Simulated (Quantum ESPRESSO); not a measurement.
Input and output of a self-consistent single point for SnPt (P1, 4 atoms in the cell) (Quantum ESPRESSO)

Computed with LDA (PZ), GBRV 1.5 ultrasoft (LDA) pseudopotentials (plane waves; Quantum ESPRESSO).

Input as run:

```fortran
&control
  calculation = 'scf'
  prefix = 'scf'
  outdir = './work'
  pseudo_dir = './'
  tprnfor = .true.
  tstress = .true.
/
&system
  ibrav = 0
  nat = 4
  ntyp = 2
  ecutwfc = 40
  ecutrho = 320
  occupations = 'smearing'
  smearing = 'fd'
  degauss = 0.0073499
/
&electrons
  conv_thr = 1e-10
  mixing_beta = 0.4
/
ATOMIC_SPECIES
Sn   118.7100  sn_lda_v1.4.uspp.F.UPF
Pt   195.0840  pt_lda_v1.4.uspp.F.UPF
ATOMIC_POSITIONS crystal
Sn    0.65688200    0.32776100    0.74414100
Sn    0.33282900    0.67882200    0.25131900
Pt   -0.00469500   -0.01283200    0.49709900
Pt    0.01498400    0.00625000    0.00744000
K_POINTS automatic
5 5 4  0 0 0
CELL_PARAMETERS angstrom
   4.14407000     0.00000000     0.00000000
  -2.07203500     3.58887000     0.00000000
   0.00000000     0.00000000     5.47558000
```

Output (repeated stretches shortened):

```
     G-vector sticks info
     --------------------
     sticks:   dense  smooth     PW     G-vecs:    dense   smooth      PW
     Sum        1357     673    199                53123    18797    3029

     bravais-lattice index     =            0
     lattice parameter (alat)  =       7.8312  a.u.
     unit-cell volume          =     549.5555 (a.u.)^3
     number of atoms/cell      =            4
     number of atomic types    =            2
     number of electrons       =        60.00
     number of Kohn-Sham states=           36
     kinetic-energy cutoff     =      40.0000  Ry
     charge density cutoff     =     320.0000  Ry
     scf convergence threshold =      1.0E-10
     mixing beta               =       0.4000
     number of iterations used =            8  plain     mixing
     Exchange-correlation=  SLA  PZ   NOGX NOGC
                           (   1   1   0   0   0   0   0)

     crystal axes: (cart. coord. in units of alat)
               a(1) = (   1.000000   0.000000   0.000000 )
               a(2) = (  -0.500000   0.866025   0.000000 )
               a(3) = (   0.000000   0.000000   1.321305 )

     reciprocal axes: (cart. coord. in units 2 pi/alat)
               b(1) = (  1.000000  0.577350 -0.000000 )
               b(2) = (  0.000000  1.154701  0.000000 )
               b(3) = (  0.000000 -0.000000  0.756828 )

     ./sn_lda_v1.4.uspp.F.UPF
     Pseudo is Ultrasoft + core correction, Zval = 14.0
     Using radial grid of  891 points,  6 beta functions with:
     Q(r) pseudized with  8 coefficients,  rinner =    1.350   1.350   1.350
                                                       1.350   1.350

     ./pt_lda_v1.4.uspp.F.UPF
     Pseudo is Ultrasoft + core correction, Zval = 16.0
     Using radial grid of  985 points,  6 beta functions with:
     Q(r) pseudized with  8 coefficients,  rinner =    1.300   1.300   1.300
                                                       1.300   1.300

     atomic species   valence    mass     pseudopotential
     Sn               14.00   118.71000     Sn( 1.00)
     Pt               16.00   195.08400     Pt( 1.00)

     No symmetry found

   Cartesian axes

     site n.     atom                  positions (alat units)
         1        Sn     tau(   1) = (   0.4930015   0.2838494   0.9832372  )
         2        Sn     tau(   2) = (  -0.0065820   0.5878771   0.3320690  )
         3        Pt     tau(   3) = (   0.0017210  -0.0111128   0.6568193  )
         4        Pt     tau(   4) = (   0.0118590   0.0054127   0.0098305  )

     number of k points=    51  Fermi-Dirac smearing, width (Ry)=  0.0073
                       cart. coord. in units 2pi/alat
        k(    1) = (   0.0000000   0.0000000   0.0000000), wk =   0.0200000
        k(    2) = (   0.0000000   0.0000000   0.1892069), wk =   0.0400000
        k(    3) = (   0.0000000   0.0000000  -0.3784138), wk =   0.0200000
   [... 48 lines left out ...]

     Dense  grid:    53123 G-vectors     FFT dimensions: (  45,  45,  60)

     Smooth grid:    18797 G-vectors     FFT dimensions: (  32,  32,  45)

     Initial potential from superposition of free atoms

     starting charge      56.9999, renormalised to      60.0000

     negative rho (up, down):  3.772E-01 0.000E+00

     Self-consistent Calculation

     iteration #  1     ecut=    40.00 Ry     beta= 0.40
     Davidson diagonalization with overlap
     ethr =  1.00E-02,  avg # of iterations =  3.7

     negative rho (up, down):  3.448E-01 0.000E+00

     total energy              =    -737.68383752 Ry
     estimated scf accuracy    <       6.84967429 Ry

     iteration #  2     ecut=    40.00 Ry     beta= 0.40
     Davidson diagonalization with overlap
     ethr =  1.00E-02,  avg # of iterations =  2.0

     negative rho (up, down):  3.475E-01 0.000E+00

     total energy              =    -739.31843332 Ry
     estimated scf accuracy    <       1.57560372 Ry

     iteration #  3     ecut=    40.00 Ry     beta= 0.40
     Davidson diagonalization with overlap
     ethr =  2.63E-03,  avg # of iterations =  2.0

     negative rho (up, down):  3.421E-01 0.000E+00

     total energy              =    -739.54459750 Ry
     estimated scf accuracy    <       0.05062498 Ry

   [... 8 blocks of this kind left out ...]

     iteration # 12     ecut=    40.00 Ry     beta= 0.40
     Davidson diagonalization with overlap
     ethr =  5.54E-12,  avg # of iterations =  3.6

     negative rho (up, down):  3.395E-01 0.000E+00

     total energy              =    -739.56326625 Ry
     estimated scf accuracy    <          2.9E-10 Ry

     iteration # 13     ecut=    40.00 Ry     beta= 0.40
     Davidson diagonalization with overlap
     ethr =  4.78E-13,  avg # of iterations =  2.9

     negative rho (up, down):  3.395E-01 0.000E+00

     End of self-consistent calculation

          k = 0.0000 0.0000 0.0000 (  2331 PWs)   bands (ev):

   -37.8715 -37.6496 -37.6216 -37.5738 -37.5715 -37.5439  -6.1630  -6.1581
    -6.1126  -6.1082  -6.1070  -6.0870  -6.0832  -6.0817  -6.0707  -6.0631
     3.9881   8.7512   9.2316   9.6993  10.0032  10.0803  11.2027  11.2397
    12.1278  12.1324  13.3764  13.4062  16.4029  16.9036  17.1458  18.9802
    19.8779  20.3430  20.5023  20.7037

          k = 0.0000 0.0000 0.1892 (  2331 PWs)   bands (ev):

   -37.8324 -37.6483 -37.6219 -37.6099 -37.5742 -37.5465  -6.1524  -6.1491
    -6.1152  -6.1110  -6.1057  -6.0883  -6.0845  -6.0830  -6.0746  -6.0699
     4.3455   6.9781  10.1085  10.2325  10.3419  10.9760  11.4092  11.4339
    11.7887  11.7987  12.8115  12.8488  15.6472  17.7142  17.8920  18.2601
    19.8070  20.1124  20.2665  21.5092

   [... 49 blocks of this kind left out ...]

     the Fermi energy is    15.2722 ev

!    total energy              =    -739.56326625 Ry
     estimated scf accuracy    <          3.0E-11 Ry
     smearing contrib. (-TS)   =      -0.00304789 Ry
     internal energy E=F+TS    =    -739.56021836 Ry

     The total energy is F=E-TS. E is the sum of the following terms:
     one-electron contribution =    -194.63587398 Ry
     hartree contribution      =     142.84349116 Ry
     xc contribution           =    -198.61983501 Ry
     ewald contribution        =    -489.14800053 Ry

     convergence has been achieved in  13 iterations

     negative rho (up, down):  3.395E-01 0.000E+00

     Forces acting on atoms (cartesian axes, Ry/au):

     atom    1 type  1   force =     0.01298356    0.00369517    0.00859336
     atom    2 type  1   force =     0.01696367   -0.01672485   -0.00374151
     atom    3 type  2   force =    -0.01242401    0.01042289    0.02275173
     atom    4 type  2   force =    -0.01752322    0.00260679   -0.02760359

     Total force =     0.051904     Total SCF correction =     0.000008

     negative rho (up, down):  3.395E-01 0.000E+00
          total   stress  (Ry/bohr**3)                   (kbar)     P=      -51.66
  -0.00026279  -0.00001288   0.00000029          -38.66       -1.89        0.04
  -0.00001288  -0.00038819  -0.00000896           -1.89      -57.10       -1.32
   0.00000029  -0.00000896  -0.00040253            0.04       -1.32      -59.21

   JOB DONE.
```

The run converged in 13 iterations.

The starting cell comes from a database of computed structures (which also holds hypothetical and non-ambient phases and stackings), without a prior relaxation at this level. Its atoms were displaced at random from the sites of space group no. 194. Spin polarisation is off. With a pressure of about -5 GPa the cell is away from its equilibrium volume at this level.

Cost on one core of a shared machine: roughly 90 s.
